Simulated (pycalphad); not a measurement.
Computed with pycalphad from the COST 507 light-alloy database (1999), at 1 atm. The database dates from 1999; later assessments differ in places, in temperatures and in the compounds included. Kinetics are ignored, which matters at the lower temperatures.

Molar enthalpy of Ti-2.5W (at.%) in equilibrium (SER reference):

```tsv
T (°C)	H (kJ/mol)	phases
2577	113.08	liquid
2377	103.86	liquid
2177	94.65	liquid
1977	85.45	liquid
1877	80.85	liquid
1777	76.26	liquid
1677	56.25	bcc
1577	52.54	bcc
1377	45.57	bcc
1177	39.09	bcc
977	32.99	bcc
777	24.34	hcp + bcc
577	15.85	hcp + bcc
377	9.72	hcp + bcc
```

Cooling from 1777 °C to 1677 °C, across the freezing range, releases 20.0 kJ/mol, or 390 J/g. The slope is 46 J/(mol K) in the liquid and 37 J/(mol K) just below the solidus, where it includes any heat of precipitation. Liquidus 1772 °C, solidus 1703 °C. Changes were sought between steps of 100 K, so a narrower field can be missed.
